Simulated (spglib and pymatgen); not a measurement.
Space group P-62m (No. 189); a = 7.3268 Å, b = 7.3268 Å, c = 4.4427 Å, α = 90.00°, β = 90.00°, γ = 120.00°

| atom | site | symmetry | x | y | z |
|---|---|---|---|---|---|
| Sm | 3g | m2m | 0.4216 | 0.4216 | 0.5000 |
| Cd | 3f | m2m | 0.0000 | 0.2481 | 0.0000 |
| Ga | 2c | -6.. | 0.3333 | 0.6667 | 0.0000 |
| Ga | 1b | -62m | 0.0000 | 0.0000 | 0.5000 |

In the conventional cell, repeated periodically, the Cd atom at (0.0000, 0.2481, 0.0000) of the first cell is replaced by Sc; no atom relaxes.

Problem. Give the symmetry of the changed crystal and its independent sites.

Solution. Orthorhombic, point group mm2 (order 4, from 12), Pearson symbol oS18. (No energy is implied.) Sites in one of the equivalent settings:

Space group Amm2 (No. 38); a = 4.443 Å, b = 12.690 Å, c = 7.327 Å, α = 90.00°, β = 90.00°, γ = 90.00°

| atom | site | symmetry | x | y | z |
|---|---|---|---|---|---|
| Sm | 4e | m.. | 0.5000 | 0.2108 | 0.2108 |
| Sm | 2b | mm2 | 0.5000 | 0.5000 | 0.0784 |
| Cd | 4d | m.. | 0.0000 | 0.3760 | 0.3760 |
| Sc | 2a | mm2 | 0.0000 | 0.0000 | 0.2481 |
| Ga | 4d | m.. | 0.0000 | 0.3333 | 0.0000 |
| Ga | 2b | mm2 | 0.5000 | 0.5000 | 0.5000 |

Coordinates from mp-1095197 of the Materials Project (computed, not measured). Worked out with spglib and pymatgen to 0.01 Å.
